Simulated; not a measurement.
Worked example: self-consistent single point of MgSe (Fm-3m, 2 atoms in the cell) in the unnamed code.

Method: HSE06, default PAW files made with PBE (plane waves; the unnamed code).

```
MgSe
1.0
    0.00000     2.76708     2.76708
    2.76708     0.00000     2.76708
    2.76708     2.76708     0.00000
Mg Se
1 1
Direct
  0.00000   0.00000   0.00000
  0.50000   0.50000   0.50000
```

Reference input (self-consistent single point, DFT, HSE06, plane waves, default PAW files made with PBE): basis.ecutwfc = 420 eV; kpoints.mp_grid.grid = 5 5 5; hamiltonian.xc = hse06; hamiltonian.pseudopotentials = {kind: paw} (the program's default PAW files); scf.occupations.method = fermi_dirac; scf.occupations.width = 0.05 eV. This run's input differs from it in these lines:

Input for the unnamed code:
```diff
@@ -11,3 +11,3 @@
 kpoints:
-  mp_grid: { grid: [5, 5, 5] }
+  mp_grid: { grid: [6, 6, 6] }
 hamiltonian:
```

Output (repeated stretches shortened):

```
   [... inner SCF lines left out ...]
SCF 1 stopped early in 2 iterations: F = -7395.356530 eV  dr2 = 2.13e-5
Functional: x = pbe(κ = 0.804, μ = 0.2195149727645171) + 0.25 (exact − pbe) at short range (hse, ω = 0.20786987370883472 Å⁻¹), c = pbe(β = 0.06672455060314922); HSE06 as pw.x's `hse` composes it (authors' and Libxc's form: `xc: wpbeh`)
Exchange kernel: α = 0.2500, screened, ω = 0.2079 Å⁻¹, Wigner–Seitz truncation, v(0) = 1046.5236 eV·Å³, q-mesh 6×6×6, nearest image of the exchange supercell L = 23.48 Å, pair-density grid 15×15×15, without the augmentation charges, whose exchange [...]
SCF 2 stopped early in 5 iterations: F = -7397.353178 eV  dr2 = 4.01e-6
hybrid outer 1: dexx = +4.195e-3 eV, tail = 6.07e-5 eV
Exchange kernel: α = 0.2500, screened, ω = 0.2079 Å⁻¹, Wigner–Seitz truncation, v(0) = 1046.5236 eV·Å³, q-mesh 6×6×6, nearest image of the exchange supercell L = 23.48 Å, pair-density grid 15×15×15, without the augmentation charges, whose exchange [...]
SCF 3 converged in 4 iterations: F = -7397.353283 eV  dr2 = 4.13e-9
hybrid outer 2: dexx = +7.139e-7 eV, tail = 2.70e-8 eV, Δε = 3.43e-3 eV (about 1.38e-4 eV left of the loop's levels)
hybrid SCF converged: 2 outer / 9 inner (+2 warm-up), last move |dexx| = 7.14e-7 eV, tail = 2.70e-8 eV
Stability not checked (fock_operator)
Free energy (F): -7397.353283 eV
Frozen-core exchange: fock
Internal energy: -7397.353283 eV  (E = F + TS)
E sigma→0 (E₀):  -7397.353283 eV
Fermi energy:    7.918077 eV
--- Forces (eV/Å), atoms counted from 1 ---
  atom   1  Mg     0.00000000    -0.00000000     0.00000000
  atom   2  Se    -0.00000000     0.00000000    -0.00000000
--- Stress (GPa, compression-positive) ---
       -2.281653       0.000000       0.000000
       -0.000000      -2.281653       0.000000
       -0.000000      -0.000000      -2.281653
  P = ⅓ Tr σ = -2.2817 GPa (-22.817 kbar)
  The stress holds the Pulay correction. Without it, at fixed plane waves, as pw.x and ABINIT print it: P = -2.2946 GPa
```

The run converged, with 11 iterations in all over 3 SCF loops. Against the reference run the free energy drops by 5.1 meV/atom, the pressure moves little (-2.21 to -2.28 GPa) and the gap on the mesh goes from 3.012 to 2.590 eV.

The starting cell comes from a database of computed structures (which also holds hypothetical and non-ambient phases and stackings), without a prior relaxation at this level. Its lattice was rescaled by a random factor within 2.5 % of one. The unnamed code's pressure includes its estimate of the finite-basis (Pulay) stress.

Cost on one core of a shared machine: roughly 30 s.
